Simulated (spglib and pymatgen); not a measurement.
Space group P-6 (No. 174); a = 8.982 Å, b = 8.982 Å, c = 3.607 Å, α = 90.00°, β = 90.00°, γ = 120.00°

```csv
atom,site,symmetry,x,y,z
Er,1b,-6..,0.0000,0.0000,0.5000
Er,1c,-6..,0.3333,0.6667,0.0000
Fe,3k,m..,0.4468,0.2366,0.5000
Fe,3k,m..,0.1004,0.3835,0.5000
Co,3j,m..,0.2347,0.2710,0.0000
Co,3j,m..,0.5122,0.0595,0.0000
P,1e,-6..,0.6667,0.3333,0.0000
P,3k,m..,0.0702,0.6241,0.5000
P,3j,m..,0.2581,0.0354,0.0000
```

In the conventional cell, repeated periodically, the P atom at (0.6667, 0.3333, 0.0000) of the first cell is replaced by Sc; no atom relaxes.

Q: Give the symmetry of the changed crystal and its independent sites.

A: Hexagonal, point group -6 (order 6, from 6), Pearson symbol hP21. (No energy is implied.) Sites in one of the equivalent settings:

Space group P-6 (No. 174); a = b = 8.9823 Å, c = 3.6073 Å, α = β = 90.00°, γ = 120.00°

| atom | site | symmetry | x | y | z |
|---|---|---|---|---|---|
| Er | 1b | -6.. | 0.0000 | 0.0000 | 0.5000 |
| Er | 1c | -6.. | 0.3333 | 0.6667 | 0.0000 |
| Fe | 3k | m.. | 0.4468 | 0.2366 | 0.5000 |
| Fe | 3k | m.. | 0.1004 | 0.3835 | 0.5000 |
| Co | 3j | m.. | 0.2347 | 0.2710 | 0.0000 |
| Co | 3j | m.. | 0.5122 | 0.0595 | 0.0000 |
| Sc | 1e | -6.. | 0.6667 | 0.3333 | 0.0000 |
| P | 3k | m.. | 0.0702 | 0.6241 | 0.5000 |
| P | 3j | m.. | 0.2581 | 0.0354 | 0.0000 |

Structure: Materials Project mp-1225690, relaxed with DFT. By spglib and pymatgen, symprec 0.01 Å.
